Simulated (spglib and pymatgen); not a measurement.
## CeTl(PS₃)₂ structure problem

An unreduced description of a crystal follows.

```yaml
crystal:
  lattice:
    - [-6.82838, -0.16647, -18.07481]
    - [13.68132, 1.95536, 15.46940]
    - [4.79223, -6.54859, 8.10859]
  atoms:
    - { symbol: Ce, position: [0.95077, 0.95695, 0.62230] }
    - { symbol: Ce, position: [0.03317, 0.74395, 0.72210] }
    - { symbol: Ce, position: [0.74617, 0.45695, 0.22210] }
    - { symbol: Ce, position: [0.23777, 0.24395, 0.12230] }
    - { symbol: P, position: [0.15807, 0.72875, 0.18870] }
    - { symbol: P, position: [0.42027, 0.45085, 0.75520] }
    - { symbol: P, position: [0.26447, 0.95085, 0.08920] }
    - { symbol: P, position: [0.71947, 0.75005, 0.25520] }
    - { symbol: P, position: [0.08247, 0.22875, 0.65570] }
    - { symbol: P, position: [0.82587, 0.97215, 0.15570] }
    - { symbol: P, position: [0.56367, 0.25005, 0.58920] }
    - { symbol: P, position: [0.90147, 0.47215, 0.68870] }
    - { symbol: S, position: [0.39627, 0.16505, 0.33000] }
    - { symbol: S, position: [0.48047, 0.06335, 0.80290] }
    - { symbol: S, position: [0.83597, 0.06145, 0.90180] }
    - { symbol: S, position: [0.41937, 0.33285, 0.80330] }
    - { symbol: S, position: [0.50347, 0.63755, 0.54150] }
    - { symbol: S, position: [0.56457, 0.36805, 0.54110] }
    - { symbol: S, position: [0.90017, 0.37745, 0.68090] }
    - { symbol: S, position: [0.01257, 0.04285, 0.86670] }
    - { symbol: S, position: [0.63777, 0.87745, 0.16350] }
    - { symbol: S, position: [0.95457, 0.86805, 0.30330] }
    - { symbol: S, position: [0.12777, 0.15805, 0.36670] }
    - { symbol: S, position: [0.91397, 0.13945, 0.40180] }
    - { symbol: S, position: [0.42927, 0.56335, 0.04150] }
    - { symbol: S, position: [0.97137, 0.65805, 0.47770] }
    - { symbol: S, position: [0.71687, 0.66505, 0.51440] }
    - { symbol: S, position: [0.02937, 0.83285, 0.04110] }
    - { symbol: S, position: [0.14797, 0.63945, 0.44260] }
    - { symbol: S, position: [0.34617, 0.82345, 0.18090] }
    - { symbol: S, position: [0.85617, 0.54285, 0.97770] }
    - { symbol: S, position: [0.08377, 0.32345, 0.66350] }
    - { symbol: S, position: [0.26707, 0.03585, 0.83000] }
    - { symbol: S, position: [0.06997, 0.56145, 0.94260] }
    - { symbol: S, position: [0.58767, 0.53585, 0.01440] }
    - { symbol: S, position: [0.55467, 0.13755, 0.30290] }
    - { symbol: Tl, position: [0.20967, 0.44145, 0.17330] }
    - { symbol: Tl, position: [0.77427, 0.25945, 0.17110] }
    - { symbol: Tl, position: [0.45627, 0.94145, 0.67110] }
    - { symbol: Tl, position: [0.52767, 0.75945, 0.67330] }
```

**Question.** Determine the space group and list the independent atoms.

**Answer.** Monoclinic, point group 2/m, Pearson symbol mP40; the primitive cell holds 40 atoms. Sites, in one of the equivalent choices of origin:

Space group P2₁/c (No. 14); a = 12.189 Å, b = 7.547 Å, c = 11.472 Å, α = 90.00°, β = 109.47°, γ = 90.00°

```tsv
atom	site	symmetry	x	y	z
Ce	4e	1	0.3523	0.6065	0.0978
Tl	4e	1	0.1267	0.4090	0.3744
P	4e	1	0.2122	0.8783	0.2713
P	4e	1	0.3279	0.1004	0.2551
S	4e	1	0.2244	0.2871	0.1449
S	4e	1	0.1188	0.9730	0.3725
S	4e	1	0.5550	0.4824	0.3139
S	4e	1	0.6718	0.1924	0.1337
S	4e	1	0.4103	0.1854	0.4319
S	4e	1	0.1330	0.7890	0.0966
```

Structure: Materials Project mp-1194799, relaxed with DFT. Worked out with spglib and pymatgen to 0.01 Å.
